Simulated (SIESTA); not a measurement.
Band structure of Be5Pt (P1, 6 atoms in the cell).

```xyz
6
Lattice="0.0000 2.9813 2.9813 2.9813 0.0000 2.9813 2.9813 2.9813 0.0000" Properties=species:S:1:pos:R:3 pbc="T T T"
Be     1.5277     1.5001     1.5595
Be     2.1835     2.2605     3.7205
Be     2.2524     3.6781     2.1752
Be     3.7743     3.7407     3.6854
Be     3.7159     2.2118     2.2790
Pt    -0.0379     0.0246    -0.0037
```

Method of the run: GGA PBEsol, numerical atomic orbitals DZP, PseudoDojo PBEsol standard norm-conserving potentials (rewritten from UPF to PSML) (SIESTA 5.4.2).

Settings: XC.functional = GGA; XC.authors = PBEsol; potentials = PseudoDojo PBEsol standard; PAO.BasisSize = DZP; PAO.EnergyShift = 0.01 Ry; MeshCutoff = 350 Ry; kgrid.MonkhorstPack = 5 5 5; OccupationFunction = FD; ElectronicTemperature = 1578.21 K; PAO.Polarization.NonPerturbative = true; MaxSCFIterations = 150; SCF.Mixer.Method = Broyden; SCF.Mixer.Weight = 0.1; SCF.Mixer.History = 8.

The starting cell comes from a database of computed structures (which also holds hypothetical and non-ambient phases and stackings), without a prior relaxation at this level. Its atoms were displaced at random from the sites of space group no. 216. Spin-orbit coupling is off. Spin polarisation is off. Values carry the incompleteness of an atom-centred basis.

Question: Predict the gap along the standard path and the places of the band edges.

Answer: The gap along the path is 0.17 eV, from Γ to X; the smallest direct gap on it is 0.89 eV. Another conduction valley lies within 0.1 eV, so the order of the valleys is not sure.

Levels in eV from the top of the valence band on the path, bands 16 to 20:
| point | 16 | 17 | 18 | 19 | 20 |
|---|---|---|---|---|---|
| Γ | -4.07 | -0.28 | -0.25 | 0.00 | 3.23 |
| X | -4.30 | -4.17 | -4.06 | -1.99 | 0.17 |
| W | -4.21 | -4.11 | -3.14 | -0.68 | 0.21 |
| K | -3.92 | -3.65 | -3.06 | -1.72 | 0.70 |
| L | -4.52 | -2.94 | -1.81 | -1.53 | 2.47 |
| U | -3.97 | -3.64 | -3.03 | -1.72 | 0.77 |

Higher empty bands are left out: an atom-centred basis made for the valence describes them poorly.
